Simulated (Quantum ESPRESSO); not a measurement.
**A self-consistent single point of SrCa₃ (P1, 4 atoms in the cell) with Quantum ESPRESSO**

Level of theory: LDA (PZ), GBRV 1.5 ultrasoft (LDA) pseudopotentials (plane waves; Quantum ESPRESSO).

The input file:

```fortran
&control
    calculation = 'scf',
    prefix = 'srca3',
    outdir = './work',
    pseudo_dir = './',
    tprnfor = .true.,
    tstress = .true.,
/
&system
    ibrav = 0,
    nat = 4,
    ntyp = 2,
    ecutwfc = 40,
    ecutrho = 200,
    occupations = 'smearing',
    smearing = 'gauss',
    degauss = 0.0147,
/
&electrons
    conv_thr = 1.0d-10,
/
ATOMIC_SPECIES
Sr    87.6200  sr_lda_v1.uspp.F.UPF
Ca    40.0780  ca_lda_v1.uspp.F.UPF
ATOMIC_POSITIONS alat
Sr   -0.0051378379    0.0001880904    0.0017677669
Ca    0.3585512213    0.3456705642    0.3518733049
Ca    1.0570624125    1.0626167362    1.0568778576
Ca    0.7108445476    0.7128449527    0.7108014141
K_POINTS automatic
3 3 3  0 0 0
CELL_PARAMETERS bohr
   0.0000000000     8.5375464153     8.5375464153
   8.5375464153     0.0000000000     8.5375464153
   8.5375464153     8.5375464153     0.0000000000
```

The program printed (abridged):

```
     G-vector sticks info
     --------------------
     sticks:   dense  smooth     PW     G-vecs:    dense   smooth      PW
     Sum        2017    1615    439                59535    42615    6231

     bravais-lattice index     =            0
     lattice parameter (alat)  =      12.0739  a.u.
     unit-cell volume          =    1244.5984 (a.u.)^3
     number of atoms/cell      =            4
     number of atomic types    =            2
     number of electrons       =        40.00
     number of Kohn-Sham states=           24
     kinetic-energy cutoff     =      40.0000  Ry
     charge density cutoff     =     200.0000  Ry
     scf convergence threshold =      1.0E-10
     mixing beta               =       0.7000
     number of iterations used =            8  plain     mixing
     Exchange-correlation= SLA  PZ   NOGX NOGC
                           (   1   1   0   0   0   0   0)

     crystal axes: (cart. coord. in units of alat)
               a(1) = (   0.000000   0.707107   0.707107 )
               a(2) = (   0.707107   0.000000   0.707107 )
               a(3) = (   0.707107   0.707107   0.000000 )

     reciprocal axes: (cart. coord. in units 2 pi/alat)
               b(1) = ( -0.707107  0.707107  0.707107 )
               b(2) = (  0.707107 -0.707107  0.707107 )
               b(3) = (  0.707107  0.707107 -0.707107 )

     ./sr_lda_v1.uspp.F.UPF
     Pseudo is Ultrasoft + core correction, Zval = 10.0
     Using radial grid of  883 points,  6 beta functions with:
     Q(r) pseudized with  6 coefficients,  rinner =    1.400   1.400   1.400
                                                       1.400   1.400

     ./ca_lda_v1.uspp.F.UPF
     Pseudo is Ultrasoft + core correction, Zval = 10.0
     Using radial grid of  845 points,  6 beta functions with:
     Q(r) pseudized with  8 coefficients,  rinner =    1.500   1.500   1.500
                                                       1.500   1.500

     atomic species   valence    mass     pseudopotential
     Sr               10.00    87.62000     Sr( 1.00)
     Ca               10.00    40.07800     Ca( 1.00)

     No symmetry found

   Cartesian axes

     site n.     atom                  positions (alat units)
         1        Sr     tau(   1) = (  -0.0051378   0.0001881   0.0017678  )
         2        Ca     tau(   2) = (   0.3585512   0.3456706   0.3518733  )
         3        Ca     tau(   3) = (   1.0570624   1.0626167   1.0568779  )
         4        Ca     tau(   4) = (   0.7108445   0.7128450   0.7108014  )

     number of k points=    14  Gaussian smearing, width (Ry)=  0.0147
                       cart. coord. in units 2pi/alat
        k(    1) = (   0.0000000   0.0000000   0.0000000), wk =   0.0740741
        k(    2) = (   0.2357023   0.2357023  -0.2357023), wk =   0.1481481
        k(    3) = (   0.4714045   0.0000000   0.0000000), wk =   0.1481481
   [... 11 lines left out ...]

     Dense  grid:    59535 G-vectors     FFT dimensions: (  60,  60,  60)

     Smooth grid:    42615 G-vectors     FFT dimensions: (  50,  50,  50)

     Initial potential from superposition of free atoms

     starting charge      39.9588, renormalised to      40.0000

     negative rho (up, down):  6.355E-02 0.000E+00

     Self-consistent Calculation

     iteration #  1     ecut=    40.00 Ry     beta= 0.70
     Davidson diagonalization with overlap
     ethr =  1.00E-02,  avg # of iterations =  2.6

     Threshold (ethr) on eigenvalues was too large:
     Diagonalizing with lowered threshold

     Davidson diagonalization with overlap
     ethr =  9.50E-05,  avg # of iterations =  5.4

     negative rho (up, down):  6.456E-02 0.000E+00

     total energy              =    -294.89701782 Ry
     estimated scf accuracy    <       0.03441248 Ry

     iteration #  2     ecut=    40.00 Ry     beta= 0.70
     Davidson diagonalization with overlap
     ethr =  8.60E-05,  avg # of iterations =  6.6

     negative rho (up, down):  6.537E-02 0.000E+00

     total energy              =    -294.90827293 Ry
     estimated scf accuracy    <       0.01293173 Ry

     iteration #  3     ecut=    40.00 Ry     beta= 0.70
     Davidson diagonalization with overlap
     ethr =  3.23E-05,  avg # of iterations =  4.8

     negative rho (up, down):  6.581E-02 0.000E+00

     total energy              =    -294.91060208 Ry
     estimated scf accuracy    <       0.00039252 Ry

   [... 6 blocks of this kind left out ...]

     iteration # 10     ecut=    40.00 Ry     beta= 0.70
     Davidson diagonalization with overlap
     ethr =  1.25E-11,  avg # of iterations =  4.2

     negative rho (up, down):  6.580E-02 0.000E+00

     total energy              =    -294.91076313 Ry
     estimated scf accuracy    <          3.7E-10 Ry

     iteration # 11     ecut=    40.00 Ry     beta= 0.70
     Davidson diagonalization with overlap
     ethr =  9.36E-13,  avg # of iterations =  6.0

     negative rho (up, down):  6.580E-02 0.000E+00

     End of self-consistent calculation

          k = 0.0000 0.0000 0.0000 (  5209 PWs)   bands (ev):

   -37.0848 -37.0702 -37.0685 -31.4670 -18.3249 -18.3232 -18.3206 -18.3024
   -18.3016 -18.3014 -18.2704 -18.2654 -18.2628 -13.4952 -13.4947 -13.4944
     0.8358   4.7459   4.7474   4.9582   4.9595   4.9616   5.1936   5.1971

          k = 0.2357 0.2357-0.2357 (  5303 PWs)   bands (ev):

   -37.0830 -37.0708 -37.0698 -31.4670 -18.3313 -18.3272 -18.3243 -18.2983
   -18.2962 -18.2920 -18.2741 -18.2676 -18.2624 -13.4962 -13.4950 -13.4946
     1.5491   3.3807   4.7861   4.7910   4.9927   5.0035   5.0510   5.5703

   [... 12 blocks of this kind left out ...]

     the Fermi energy is     4.7685 ev

!    total energy              =    -294.91076313 Ry
     estimated scf accuracy    <          3.2E-11 Ry
     smearing contrib. (-TS)   =      -0.01448740 Ry
     internal energy E=F+TS    =    -294.89627573 Ry

     The total energy is F=E-TS. E is the sum of the following terms:
     one-electron contribution =    -146.20661102 Ry
     hartree contribution      =      74.59960636 Ry
     xc contribution           =     -52.82581840 Ry
     ewald contribution        =    -170.46345267 Ry

     convergence has been achieved in  11 iterations

     negative rho (up, down):  6.580E-02 0.000E+00

     Forces acting on atoms (cartesian axes, Ry/au):

     atom    1 type  1   force =     0.00246632   -0.00135358   -0.00182074
     atom    2 type  2   force =    -0.00206773    0.00351791    0.00164281
     atom    3 type  2   force =     0.00052877    0.00082340    0.00239577
     atom    4 type  2   force =    -0.00092737   -0.00298773   -0.00221785

     Total force =     0.007210     Total SCF correction =     0.000006

     negative rho (up, down):  6.580E-02 0.000E+00
          total   stress  (Ry/bohr**3)                   (kbar)     P=      -20.05
  -0.00013589  -0.00000067   0.00000191          -19.99       -0.10        0.28
  -0.00000067  -0.00013641  -0.00000123           -0.10      -20.07       -0.18
   0.00000191  -0.00000123  -0.00013654            0.28       -0.18      -20.09

   JOB DONE.
```

The run converged in 11 iterations.

The starting cell comes from a database of computed structures (which also holds hypothetical and non-ambient phases and stackings), without a prior relaxation at this level. Its atoms were displaced at random from the sites of space group no. 225.

Cost on one core of a shared machine: roughly 40 s.
